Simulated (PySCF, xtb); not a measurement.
Stretching the Si1–Si2 bond in H4Si2 (SMILES [SiH2]=[SiH2]) (multiplicity 1 held, fragments rigid). Energies count from the point at 2.159 Å.
Geometry at that point (charge 0, multiplicity 1):
```xyz
6

Si    -1.06325    -0.03369     0.18322
Si     1.06325     0.03369    -0.18322
H     -1.87856     1.17244    -0.07377
H     -1.80227    -1.28606    -0.08306
H      1.87856    -1.17244     0.07377
H      1.80227     1.28606     0.08306
```

Curves can end on different states.

Rows in 3-21G, 6-31G* carry no dispersion term and start afresh at each structure (6-31G* with six Cartesian d functions).

Programs: PySCF for 3-21G rows, 6-31G* rows; xtb for the GFN methods. Each number belongs to the level named beside it. The GFN methods have no spin term and hold the electronic entropy of 300 K.

### Question
One of these levels gives 211.7 kJ/mol for the energy at R = 6.908 Å. Which one is it?
A. R-B3LYP/6-31G*
B. R-HF/3-21G
C. GFN2-xTB

### Answer
C, GFN2-xTB. The others give 240.2 (R-HF/3-21G), 321.4 (R-B3LYP/6-31G*)

Doubts at one or more of the structures used: a restricted determinant that unrestricted orbitals would lower (R-HF/3-21G, R-B3LYP/6-31G*).
